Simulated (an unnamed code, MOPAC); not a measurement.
Gas-phase reaction in SMILES: SCCC + H+ → CCC[SH2+] (at S, the best of the heteroatom sites tried; carbon was not tried)

Wanted: proton affinity (enthalpy at 298 K), in kcal/mol. Positive where the reaction releases energy. Terms: 6-31G* and kin with 6d, 5d where marked; non-relativistic; valence correlation only; no dispersion term unless named; no spin-orbit coupling. Basis-set limits of correlation are two-point, X^-3; Hartree-Fock from the larger set. [CCSD(T)-MP2]/basis is that difference in the basis named. Ab initio and DFT rows: single points at B3LYP-D3(BJ) geometries (unnamed code), with unscaled harmonic terms from B3LYP/6-31G* (unnamed code) at its own minima. Semi-empirical rows: MOPAC heats of formation at their own minima for 298 K, the proton's as measured.

```tsv
species	coefficient	E at PBE/6-31G* (unnamed code), Eh	E at PBE/def2-TZVPD (unnamed code), Eh	H(298 K) - E, kcal/mol	heat of formation at MNDO (MOPAC), kcal/mol
CCCS	+1	-516.95559	-517.03751	69.59	-18.30
H+	+1	0.00000	0.00000	1.48	365.69
CCC[SH2+]	-1	-517.26617	-517.35107	76.40	173.62
```

Coupled cluster (unnamed code) is a level with limits of its own, used here on species with T1 under 0.025 (0.045 for open shells) and stable references: RI-MP2/CBS(cc-pV(T+d)Z,cc-pV(Q+d)Z)+[CCSD(T)-MP2]/cc-pV(T+d)Z. Value to compare with, RI-MP2/CBS(cc-pV(T+d)Z,cc-pV(Q+d)Z)+[CCSD(T)-MP2]/cc-pV(T+d)Z (unnamed code): 190.3 kcal/mol. 1 Eh = 627.5095 kcal/mol.

**Question.** Compute it at each level from the table, and compare with RI-MP2/CBS(cc-pV(T+d)Z,cc-pV(Q+d)Z)+[CCSD(T)-MP2]/cc-pV(T+d)Z (unnamed code).

**Answer.** 
- PBE/6-31G*: the sum of coefficient times E is 0.31058 Eh, or 194.89 kcal/mol; the thermal terms add -5.33. Result: 189.6 kcal/mol. Its difference against RI-MP2/CBS(cc-pV(T+d)Z,cc-pV(Q+d)Z)+[CCSD(T)-MP2]/cc-pV(T+d)Z (unnamed code) is -0.7 kcal/mol.
- PBE/def2-TZVPD: the sum of coefficient times E is 0.31356 Eh, or 196.76 kcal/mol; the thermal terms add -5.33. Result: 191.4 kcal/mol. Its difference against RI-MP2/CBS(cc-pV(T+d)Z,cc-pV(Q+d)Z)+[CCSD(T)-MP2]/cc-pV(T+d)Z (unnamed code) is 1.1 kcal/mol.
- MNDO: the sum of coefficient times heat of formation is 173.77 kcal/mol; it needs no thermal term. Its difference against RI-MP2/CBS(cc-pV(T+d)Z,cc-pV(Q+d)Z)+[CCSD(T)-MP2]/cc-pV(T+d)Z (unnamed code) is -16.5 kcal/mol.
